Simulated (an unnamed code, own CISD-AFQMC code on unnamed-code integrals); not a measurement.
CHNO, SMILES `N=C=O` (charge 0, multiplicity 1).

Cartesian coordinates (Å):
```xyz
4

N     -0.6696     0.3044    -0.2564
C      0.4902     0.0353    -0.0507
O      1.6355    -0.1065     0.0739
H     -1.4562    -0.2332     0.0610
```
Charge 0, multiplicity 1.

Frozen-core correlation energies in cc-pVDZ at a geometry from PBE0-D3(BJ)/def2-TZVP, on an HF energy of -167.77899 Ha (<S^2> = 0.00). Wave-function levels are from the unnamed code, the walk from an own CISD-AFQMC code on the unnamed code integrals (time step 0.005/Ha, trial state from CCSD amplitudes, largest double 0.08).

```csv
level,correlation energy (mHa)
MP2,-464.6
CCSD,-468.9
CCSD(T),-487.4
CCSDT(Q),-489.8
```

**Question.** What correlation energy does phaseless AFQMC give, and where does it lie among these levels?

**Answer.** -489.3 ± 0.4 mHa (one standard error). AFQMC minus each level: MP2 -24.7 mHa, CCSD -20.4 mHa, CCSD(T) -1.9 mHa, CCSDT(Q) +0.5 mHa.
